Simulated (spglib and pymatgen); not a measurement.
## ScNi2SbO6: a form to analyse

```
CELL_PARAMETERS angstrom
      2.61442     1.50944     4.72773
     -2.61442     1.50944     4.72773
      0.00000    -3.01887     4.72773
ATOMIC_POSITIONS crystal
  Sc 0.18828 0.18828 0.18828
  Ni 0.47869 0.47869 0.47869
  Ni 0.98386 0.98386 0.98386
  Sb 0.68119 0.68119 0.68119
  O  0.77962 0.06682 0.40013
  O  0.40013 0.77962 0.06682
  O  0.06682 0.40013 0.77962
  O  0.29066 0.88355 0.58560
  O  0.58560 0.29066 0.88355
  O  0.88355 0.58560 0.29066
```

Question: Convert this structure to an XYZ file.

Answer: 
```xyz
10
Lattice="2.6144 1.5094 4.7277 -2.6144 1.5094 4.7277 0.0000 -3.0189 4.7277" Properties=species:S:1:pos:R:3 pbc="T T T"
Sc     0.0000     0.0000     2.6704
Ni     0.0000     0.0000     6.7894
Ni     0.0000     0.0000    13.9542
Sb     0.0000     0.0000     9.6614
O      1.8636     0.0697     5.8934
O     -0.9921     1.5790     5.8934
O     -0.8714    -1.6487     5.8934
O     -1.5501     0.0045     8.3199
O      0.7711    -1.3447     8.3199
O      0.7790     1.3401     8.3199
```

Structure: Materials Project mp-1078244, relaxed with DFT. By spglib and pymatgen, symprec 0.01 Å.
